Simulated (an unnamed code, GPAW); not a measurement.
# butane-1,4-diamine between two Cu chains: relaxation, then transmission at several levels, part 2 of 4

How well does butane-1,4-diamine between two Cu chains conduct once its atoms have relaxed, and how much do cheaper levels lose?

GPAW 26.7.0 and the unnamed code; unnamed-code plane waves; relaxation of the junction with the lead ends held; PAW set soft_1 (the session's first sound run).

So far. Step 2 (Relaxing the atoms): The relaxation lowered the energy of the cell by 1.05 eV.

## Step 3: Plane-wave reference (PBE)

Plane waves give the reference curve, free of the bias of atom-centred orbitals.

This step: unnamed-code plane waves; Landauer transmission by layers, zero bias; PAW set soft_1 (unnamed code).

input.yaml

```yaml
crystal:
  lattice:
    - [9.2162771855, 0.0, 0.0]
    - [0.0, 9.0, 0.0]
    - [0.0, 0.0, 34.9987609895]
  atoms:
    - { symbol: Cu, position: [0.5, 0.5, 0.0328583061] }
    - { symbol: Cu, position: [0.5, 0.5, 0.0985749182] }
    - { symbol: Cu, position: [0.5, 0.5, 0.1642915303] }
    - { symbol: Cu, position: [0.5, 0.5, 0.2300081424] }
    - { symbol: Cu, position: [0.6047486159, 0.5095158367, 0.2922946098] }
    - { symbol: Cu, position: [0.5237743762, 0.5070809134, 0.3547467045] }
    - { symbol: "N", position: [0.4449086537, 0.5073523618, 0.4094976033] }
    - { symbol: H, position: [0.3780280283, 0.5985033762, 0.4099531428] }
    - { symbol: H, position: [0.3769949412, 0.4170285379, 0.4100853307] }
    - { symbol: H, position: [0.6093431536, 0.6040972048, 0.4425982814] }
    - { symbol: H, position: [0.6069900639, 0.4082863676, 0.4429321216] }
    - { symbol: C, position: [0.5372706498, 0.5071246591, 0.4444638148] }
    - { symbol: C, position: [0.4524003776, 0.509183594, 0.4823392265] }
    - { symbol: H, position: [0.3827681455, 0.6088015613, 0.4830889793] }
    - { symbol: H, position: [0.3785884211, 0.4127614779, 0.483146489] }
    - { symbol: H, position: [0.6188577372, 0.4069114003, 0.5174149818] }
    - { symbol: H, position: [0.6244681122, 0.6028966778, 0.5171719005] }
    - { symbol: C, position: [0.5499612715, 0.5070648118, 0.5180643224] }
    - { symbol: C, position: [0.465032512, 0.5103367746, 0.5559201857] }
    - { symbol: H, position: [0.3904954052, 0.4152816576, 0.5575841474] }
    - { symbol: H, position: [0.3978752013, 0.6109722545, 0.5576175426] }
    - { symbol: H, position: [0.6208835402, 0.4131042889, 0.5904199776] }
    - { symbol: H, position: [0.6281373585, 0.5944450455, 0.5904093759] }
    - { symbol: "N", position: [0.5571611053, 0.5065836897, 0.5909303257] }
    - { symbol: Cu, position: [0.4778592117, 0.5114693931, 0.6456213525] }
    - { symbol: Cu, position: [0.3949418305, 0.5219142314, 0.7078859608] }
    - { symbol: Cu, position: [0.5, 0.5, 0.7699918576] }
    - { symbol: Cu, position: [0.5, 0.5, 0.8357084697] }
    - { symbol: Cu, position: [0.5, 0.5, 0.9014250818] }
    - { symbol: Cu, position: [0.5, 0.5, 0.9671416939] }
kpoints:
  mp_grid: { grid: [1, 1, 3] }
hamiltonian:
  xc: pbe
  pseudopotentials: { kind: paw, paw: { folder: soft_1 } }
scf:
  occupations: { method: fermi_dirac, width: 0.1 }
output:
  transmission:
    leads: [[0, 1]]
    e_range: [-2, 2]
    de: 0.025
    kmesh: [1, 1]
    reduced_basis: true
  write_potential: true
  write_density: true
  volumetric_format: npy
  elf: true
```

The run is started by

```console
$ dft run input.yaml --threads 4 --pin off --max-ram 8192MiB --backend cpu --events-out ev --progress --plain --runs-dir out
```

Numbers of over 12 decimals in the logs are rounded to 6 here.

Output:

```text
[...]
Crystal: 30 atoms, lattice volume = 2903.025 Å³
Basis set: ecut = 420 eV, 56797 PW (Γ)
Bands: 163, of which v1, the nominal top of the filled ones, is band 133 counted from 1 (132 counted from 0)
Symmetry: 1 space group operations
[...]
k-points: 2 of 3 (time reversal used)
[...]
SCF iter   1: F=—  HF=-81456.208559 eV  |F-HF|=—  |Δ(HF+E_count)|=         —  Δρ=4.12e-2  dr2=4.24e1  ethr=3.10e-3  ⟨swp⟩=7.5  Hψ=1440  notcnv=0  defer=6
[...]
SCF iter  17: F=-81444.839283 eV  HF=-81444.839283 eV  |F-HF|=6.85e-8  |Δ(HF+E_count)|=   1.43e-8  Δρ=1.30e-6  dr2=5.08e-8  ethr=3.76e-11  ⟨swp⟩=20.0  Hψ=1556  notcnv=0
SCF 1 converged in 17 iterations: F = -81444.839283 eV  dr2 = 5.08e-8
[...]
transmission: 44 of 264 steps passed
transmission: 88 of 264 steps passed
[...]
transmission: 264 of 264 steps passed
WARN: The output density's exchange-correlation potential varies sharply where the density is thin. Do not read a vacuum level from v_tot or v_xc, or from such a field of the output density. On a cell that repeats whose density bears no net charge and no dipole along the vacuum's axis use v_es (v_loc + v_h of the components); under efield.dipole_correction with no amplitude use v_es + v_field, which holds any externa [...]
SCF converged after 17 iterations
Free energy (F): -81444.839283 eV
[...]
Internal energy: -81444.456023 eV  (E = F + TS)
E sigma→0 (E₀):  -81444.647653 eV
Entropy (-TS):   -0.383260 eV (-12.775 meV/atom)
Fermi energy:    -2.803399 eV
[...]
--- Band table (eV) ---
  k-point 0: bands = [... 129 lower, -3.1874, -3.0824, -3.0600, -3.0456, -2.7167, -2.0547, -1.5864, -1.1606, ... 26 higher]
  k-point 1: bands = [... 129 lower, -3.1874, -3.0820, -3.0602, -3.0456, -2.7242, -2.0469, -1.5327, -1.3647, ... 26 higher]
--- Transmission ---
  basis      : 733 plane waves across, 44 finite elements along
  points     : 1, standing for a mesh of 1 x 1
  filling    : by the input's occupations and mesh, since the crystals that have channels conduct as metals do. If one of these is a semiconductor, that mesh has misplaced its level
  energies   : 161 from -2.000000 to 2.000000 eV about the Fermi level, 0.025000 eV apart; the leads are filled to 0.000000 eV, and channels, transmission and decay are at 0.000000 eV
  crystal 0  : Cu1, at the sites [0, 1], period 2.3000 Å, over 18.40 Å; its Hamiltonian steps by up to 32.1 meV: too much for a lead, lay more layers or, if its atoms are ordered, name the step of that order
    offset         : up to 0.0000 Å between an atom of the period and one for which it stands
    filled         : 150.4 meV over the level at which it is neutral
    channels       : 1.000000e0 a spin
    conductance    : 9.3550e13 S/m² at 300 K; may be off by some 0.0 % by where its bands' edges are placed, 40.8 % from the distance to neutral
  junction   : crystal 0 to crystal 0, 0.70 to 33.40 Å
    transmission   : 7.285919e-4 a spin
    error estimate : 1.605895e-8 a spin from the reduction of the transverse basis, at the most 9.351042e-5 at 1.625000 eV
    conductance    : 6.8126e10 S/m² at 300 K (6.8127e10 on every other energy)
    error estimate : 0.0 % from the energy spacing and 0.0 % from band edges of the leads and from resonances (wavevectors taken as independent; lower de), 0.0 % from the reduction of the transverse basis, 0.5 % from the steps of its leads' Hamiltonians or their offsets (lay more layers), 3.0 % from the distance to neutral
    resistance     : 1.4668e1 Ω µm² beyond half of each lead's own
```

The job ended after 1.9 min (4 threads of Intel Xeon 6975P-C (Granite Rapids), shared host; peak memory 4.1 GiB; 5.5 min of CPU time).

In the SCF lines HF is the Harris–Foulkes energy and dr2 the Hartree energy of the density residual, in eV; the loop may stop once dr2 is under the threshold and the program's other checks hold. Hψ counts applications of the Hamiltonian.

Numbers from this step:

```
free energy                                             : -81444.8393 eV
lead level                                              : 0 eV from the Fermi level
transmission at the Fermi level (one spin)              : 7.29e-4
open channels of the lead at the Fermi level (one spin) : 1
step of the potential along the lead                    : 32.1 meV
offset of the lead                                      : 0 Å
filling of the lead less its bulk value, in size        : 150.4 meV
conductance                                             : 7.29e-4 G₀
```

One spin. Transmission, zone mean against energy, zero at the Fermi level:

```tsv
energy (eV)	transmission, zone mean
-2.000	0.0149
-1.900	0.00106
-1.800	0.00632
-1.700	0.00625
-1.600	0.00342
-1.500	0.00109
-1.400	0.00192
-1.300	0.00375
-1.200	0.00354
-1.100	0.00608
-1.000	0.00316
-0.900	0.00156
-0.800	0.00113
-0.700	0.00136
-0.600	9.4e-4
-0.500	8.6e-4
-0.400	8.1e-4
-0.300	8.2e-4
-0.200	7.9e-4
-0.100	7.4e-4
0.000	7.3e-4
0.100	7.3e-4
0.200	7.3e-4
0.300	7.4e-4
0.400	7.5e-4
0.500	7.5e-4
0.600	7.1e-4
0.700	6.2e-4
0.800	4.2e-4
0.900	9.4e-5
1.000	2.7e-4
1.100	0.00792
1.200	0.123
1.300	0.999
1.400	0.654
1.500	0.654
1.600	0.856
1.700	1.000
1.800	0.848
1.900	0.653
2.000	0.587
```

One spin. The open channels, zone mean by energy, zero at the Fermi level:

```tsv
energy (eV)	open channels, zone mean
-2.000	1
-1.800	3
-1.600	3
-1.400	3
-1.200	3
-1.000	4
-0.800	6
-0.600	6
-0.400	4
-0.200	3
0.000	1
0.200	1
0.400	1
0.600	1
0.800	1
1.000	1
1.200	1
1.400	1
1.600	1
1.800	1
2.000	1
```

Crystal 0, spin -, k parallel (0, 0); distinct values, listed up to 1.5 1/Å. The Im kz of the slowest decaying states by energy, zero at the Fermi level:

```tsv
energy (eV)	decay 1 (Å⁻¹)	decay 2 (Å⁻¹)	decay 3 (Å⁻¹)	decay 4 (Å⁻¹)
-2.0000	0.328	0.328	0.662	1.10
-1.7500	0.561	1.01	1.01	1.29
-1.5000	0.430	0.875	0.877	1.26
-1.2500	0.218	0.683	0.684	1.24
-1.0000	0.263	0.264	1.22	1.22
-0.7500	1.20	1.20	1.21	1.32
-0.5000	0.420	0.420	1.17	1.18
-0.2500	0.747	0.747	1.15	1.15
0.0000	0.221	0.221	0.335	0.926
0.2500	0.316	0.317	0.470	1.05
0.5000	0.370	0.370	0.568	1.05
0.7500	0.401	0.401	0.646	1.02
1.0000	0.416	0.416	0.711	0.987
1.2500	0.418	0.418	0.766	0.951
1.5000	0.408	0.409	0.814	0.915
1.7500	0.388	0.389	0.856	0.876
2.0000	0.356	0.358	0.837	0.894
```

Crystal 0, spin -, k parallel (0, 0). The Re kz of states that move upwards by energy, zero at the Fermi level:

```tsv
energy (eV)	channel 1 (Å⁻¹)	channel 2 (Å⁻¹)	channel 3 (Å⁻¹)	channel 4 (Å⁻¹)	channel 5 (Å⁻¹)	channel 6 (Å⁻¹)
-2.0000	0.573	-	-	-	-	-
-1.7500	-1.15	-1.15	0.629	-	-	-
-1.5000	-0.905	-0.904	0.686	-	-	-
-1.2500	-0.740	-0.740	0.746	-	-	-
-1.0000	-0.599	-0.599	0.307	0.815	-	-
-0.7500	-0.465	-0.465	0.484	0.748	0.749	0.903
-0.5000	-0.325	-0.325	0.603	1.03	-	-
-0.2500	-0.137	-0.136	0.689	1.33	-	-
0.0000	0.754	-	-	-	-	-
0.2500	0.807	-	-	-	-	-
0.5000	0.851	-	-	-	-	-
0.7500	0.892	-	-	-	-	-
1.0000	0.928	-	-	-	-	-
1.2500	0.963	-	-	-	-	-
1.5000	0.996	-	-	-	-	-
1.7500	1.03	-	-	-	-	-
2.0000	1.06	-	-	-	-	-
```

The electrostatic potential energy of an electron (with the applied field's), less the Fermi level, planar mean oscillates, so the rows of the table below give means over windows of 2.19 Å about each position, cut where the curve ends. Its first 14 maxima inside the range that stand out by 2 % of the span (Å: eV): 2.3: 4.85, 4.5: 4.77, 6.9: 4.67, 9.0: 4.23, 11.2: 3.86, 13.4: 2.73, 14.9: 1.51, 16.2: 1.55, 17.5: 1.39, 18.8: 1.55, 20.1: 1.51, 21.7: 2.73, 23.8: 3.85, 26.0: 4.21. Its first 14 minima: 1.2: 3.43, 3.5: 3.40, 5.7: 3.33, 8.0: 3.08, 10.2: 2.73, 12.5: 1.94, 14.4: 0.956, 15.5: 0.635, 16.9: 0.534, 18.1: 0.537, 19.5: 0.624, 20.6: 0.960, 22.5: 1.93, 24.8: 2.72.

Electrostatic potential energy of an electron (with the applied field's), less the Fermi level, planar mean against z; means over each step:

```tsv
z (Å)	electrostatic potential energy of an electron (with the applied field's), less the Fermi level, planar mean (eV)
1.09	4.16
3.29	4.13
5.48	4.06
7.67	3.88
9.86	3.49
12.05	2.84
14.24	1.72
16.43	1.02
18.62	1.01
20.81	1.74
23.00	2.85
25.19	3.48
27.38	3.88
29.57	4.06
31.76	4.14
33.95	4.10
```

The valence density, planar mean oscillates, so the rows of the table below give means over windows of 2.19 Å about each position, cut where the curve ends. Its first 14 maxima inside the range that stand out by 2 % of the span (Å: e/Å³): 1.2: 0.334, 3.5: 0.327, 5.7: 0.323, 8.0: 0.333, 10.2: 0.334, 12.4: 0.335, 14.3: 0.0822, 15.5: 0.0681, 16.9: 0.0687, 18.1: 0.0687, 19.5: 0.0683, 20.7: 0.0826, 22.6: 0.336, 24.8: 0.335. Its first 14 minima: 2.3: 0.0129, 4.7: 0.0127, 6.9: 0.0133, 9.2: 0.0137, 11.4: 0.0159, 13.4: 0.0173, 15.0: 0.0498, 16.2: 0.0410, 17.5: 0.0482, 18.8: 0.0410, 20.0: 0.0499, 21.7: 0.0175, 23.6: 0.0160, 25.8: 0.0138.

Table of valence density, planar mean by z; means over each step:

```tsv
z (Å)	valence density, planar mean (e/Å³)
1.09	0.104
3.29	0.104
5.48	0.104
7.67	0.104
9.86	0.105
12.05	0.105
14.24	0.0505
16.43	0.0559
18.62	0.0560
20.81	0.0501
23.00	0.106
25.19	0.105
27.38	0.104
29.57	0.104
31.76	0.104
33.95	0.112
```

Electrostatic potential energy in the ca plane at fractional y = 0.500, with atoms of Cu and N and C within 0.2 Å of it. With pseudopotentials it is smooth inside the atoms' cores, unlike the true potential.

Ten even steps from '0' (-56 eV) to '9' (2 eV), each cell a mean:
```
99999999999999999999999999999999999999999999
99999999999999999999999999999999999999999999
99999999999999999999999999999999999999999999
99999999999999999999999999999999999999999999
99999999999999999999999999999999999999999999
99999999999999999999999999999999999999999999
99999999999999999999999999999999999999999999
99999999999999999998899999999999999999999999
99998889999877899976789999999999999999999999
99986347898423788841269888999999999866899876
99872016887200577720058644699999998411488621
86552015435412531442477200279988997100178300
61026565102767600167897100178744787200278400
61027886103888731479998411487300388644699743
85468998657899876789999866897200179988999988
98889999888999999999999999998511489999999999
99999999999999999999999999999877899999999999
99999999999999999999999999999999999999999999
99999999999999999999999999999999999999999999
99999999999999999999999999999999999999999999
99999999999999999999999999999999999999999999
99999999999999999999999999999999999999999999
99999999999999999999999999999999999999999999
99999999999999999999999999999999999999999999
```
Columns run along c (16.0 Å, from fractional 0.39 to 0.85 of the cell; values clipped at the 3rd and 97th percentile), rows up along a (9.2 Å). Atoms in or near the plane, at fractional coordinates: N at (0.41, 0.44), C at (0.44, 0.54), C at (0.48, 0.45), C at (0.52, 0.55), C at (0.56, 0.47), N at (0.59, 0.56), Cu at (0.65, 0.48), Cu at (0.71, 0.39), Cu at (0.77, 0.50), Cu at (0.84, 0.50).

Valence density in the ca plane at fractional y = 0.500, with atoms of Cu and N and C within 0.2 Å of it. It is the smooth field of the valence electrons, not physical close to the nuclei.

Ten steps, logarithmic in the rise over the least value, from '0' (0 e/Å³) to '9' (45 e/Å³), each cell a mean:
```
00000000000000000000000000000000000000000000
00000000000000000000000000000000000000000000
00000000000000000000000000000000000000000000
00000000000000000000000000000000000000000000
00000000000000000000000000000000000000000000
00000000000000000000000000000000000000000000
00000000000000100000000000000000000000000000
00000000000013420000000000000000000000000000
00000000000148851001100000011100001211000122
12110012211159962124420000122210012322101344
46631136641136631148851011123321123332212344
69941159962011211159961123333332233333333333
58841148851000000135631244432223332222333221
24310023420000000011111244421123321111232100
01000000000000000000000123210012221000121000
00000000000000000000000011100001110000010000
00000000000000000000000000000000000000000000
00000000000000000000000000000000000000000000
00000000000000000000000000000000000000000000
00000000000000000000000000000000000000000000
00000000000000000000000000000000000000000000
00000000000000000000000000000000000000000000
00000000000000000000000000000000000000000000
00000000000000000000000000000000000000000000
```
Columns run along c (16.0 Å, from fractional 0.15 to 0.61 of the cell), rows up along a (9.2 Å). Atoms in or near the plane, at fractional coordinates: Cu at (0.16, 0.50), Cu at (0.23, 0.50), Cu at (0.29, 0.60), Cu at (0.35, 0.52), N at (0.41, 0.44), C at (0.44, 0.54), C at (0.48, 0.45), C at (0.52, 0.55), C at (0.56, 0.47), N at (0.59, 0.56).

ELF in the ca plane at fractional y = 0.500, with atoms of Cu and N and C within 0.2 Å of it. It is the smooth field of the valence electrons, not physical close to the nuclei.

Ten even steps from '0' (0.00) to '9' (0.91), each cell a mean:
```
00000000000000000000000000000000000000000000
00000000000000000000000000000000000000000000
00000000000000000000000000000000000000000000
00000000000000000000000000000000000000000000
11000000000000000000000000000000000000000000
11000000000000000000000000000000000000010000
22100001110000121000121100001110000001111111
22100023420002454100244310011111000011121122
22100036752003676301477631112221111111221222
11111146653124555422664663122222222111111122
31145453147567414865862782111123322211122122
41289885279779848965887971143123222221264122
11596488689338868831567741264123111221243122
11584375356335523555532211122122132122111122
11366773025775201477620011211231253112222232
10135652013664100256410012222331121112222222
00012321001332000123200002222321111111222222
00000110000110000000000001222222221111111111
00000000000000000000000001111222221110000000
00000000000000000000000000011111111100000000
00000000000000000000000000000001111000000000
00000000000000000000000000000000000000000000
00000000000000000000000000000000000000000000
00000000000000000000000000000000000000000000
```
Columns run along c (16.0 Å, from fractional 0.36 to 0.82 of the cell), rows up along a (9.2 Å). Atoms in or near the plane, at fractional coordinates: N at (0.41, 0.44), C at (0.44, 0.54), C at (0.48, 0.45), C at (0.52, 0.55), C at (0.56, 0.47), N at (0.59, 0.56), Cu at (0.65, 0.48), Cu at (0.71, 0.39), Cu at (0.77, 0.50).

T at the Fermi level is 7.3e-4; the potential still steps by 32.1 meV from one lead period to the next, more than the program accepts for a lead, so the cell is too short for a firm reference, and the program's own error estimates apply.

(Continued in part 3 of 4.)

[Logs are printed without paths, hosts, clocks, repeated set-up lines and the standing remarks that a program may print on its own settings, such as how far it seeks lower states.]

[Hosts, paths, dates, database ids (printed as entryN), source tags and the programs' standing remarks are cut or masked in the printed files.]
